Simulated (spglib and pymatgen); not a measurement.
Consider the following.

```yaml
crystal:
  lattice:
    - [8.09110, -3.25569, 0.00000]
    - [8.09110, 3.25569, 0.00000]
    - [-0.86229, 0.00000, 7.23850]
  atoms:
    - { symbol: Sm, position: [0.20534, 0.98120, 0.41086] }
    - { symbol: Sm, position: [0.79466, 0.01880, 0.58914] }
    - { symbol: Sm, position: [0.01880, 0.79466, 0.08914] }
    - { symbol: Sm, position: [0.98120, 0.20534, 0.91086] }
    - { symbol: Sm, position: [0.78978, 0.64190, 0.31352] }
    - { symbol: Sm, position: [0.21022, 0.35810, 0.68648] }
    - { symbol: Sm, position: [0.35810, 0.21022, 0.18648] }
    - { symbol: Sm, position: [0.64190, 0.78978, 0.81352] }
    - { symbol: Sm, position: [0.57606, 0.42394, 0.25000] }
    - { symbol: Sm, position: [0.42394, 0.57606, 0.75000] }
    - { symbol: Ru, position: [0.39327, 0.82859, 0.07362] }
    - { symbol: Ru, position: [0.60673, 0.17141, 0.92638] }
    - { symbol: Ru, position: [0.17141, 0.60673, 0.42638] }
    - { symbol: Ru, position: [0.82859, 0.39327, 0.57362] }
```

Problem. Determine the space group and list the independent atoms.

Solution. Monoclinic, point group 2/m, Pearson symbol mS28; the primitive cell holds 14 atoms. Sites, in one of the equivalent choices of origin:

Space group C2/c (No. 15); a = 16.1822 Å, b = 6.5114 Å, c = 7.2897 Å, α = 90.00°, β = 96.79°, γ = 90.00°

```csv
atom,site,symmetry,x,y,z
Sm,8f,1,0.4067,0.3879,0.0891
Sm,8f,1,0.2158,0.4261,0.3135
Sm,4e,2,0.0000,0.4239,0.2500
Ru,8f,1,0.1109,0.7177,0.0736
```

The structure is the DFT-relaxed one (GGA, GGA+U or r2SCAN) of Materials Project entry mp-1104159. By spglib and pymatgen, symprec 0.01 Å.
